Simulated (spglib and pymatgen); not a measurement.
A powder of Al₃Fe₂Si is cubic.

Simulated powder pattern, Cu Kα1, λ = 1.54056 Å (kinematic, ideal powder, no thermal factors, no anomalous dispersion; the 18 strongest lines at most, above 1 %, up to 2θ = 90°):

| 2θ (°) | I/Imax (%) |
|---|---|
| 14.26 | 44 |
| 28.75 | 23 |
| 33.32 | 5.9 |
| 41.12 | 18 |
| 43.73 | 100 |
| 47.84 | 34 |
| 50.18 | 5.7 |
| 50.95 | 15 |
| 53.92 | 3.8 |
| 56.07 | 2.3 |
| 61.58 | 4.8 |
| 64.88 | 2.3 |
| 66.81 | 10 |
| 74.92 | 19 |
| 76.74 | 7.7 |
| 81.54 | 4.0 |
| 82.14 | 11 |
| 86.28 | 4.5 |

Q: Assign Miller indices and find the cell.

A: With 1/d² = (h² + k² + l²)/a², the values of sin²θ stand in the ratios 3 : 12 : 16 : 24 : 27 : 32 : 35 : 36 : 40 : 43 : 51 : 56 : 59 : 72 : 75 : 83 : 84 : 91. Centring F, a = b = c = 10.746 Å, α = β = γ = 90.00°. Lines: 14.26° (111), 28.75° (222), 33.32° (400), 41.12° (422), 43.73° (511)+(333), 47.84° (440), 50.18° (531), 50.95° (442), 53.92° (620), 56.07° (533), 61.58° (711)+(551), 64.88° (642), 66.81° (731)+(553), 74.92° (660)+(822), 76.74° (555)+(751), 81.54° (753)+(911), 82.14° (842), 86.28° (931). The structure behind the pattern has space group Fd-3m, origin choice 1 (No. 227); the lines alone need not fix it.

The structure is the DFT-relaxed one (GGA, GGA+U or r2SCAN) of Materials Project entry mp-1190708. By spglib and pymatgen, symprec 0.01 Å.
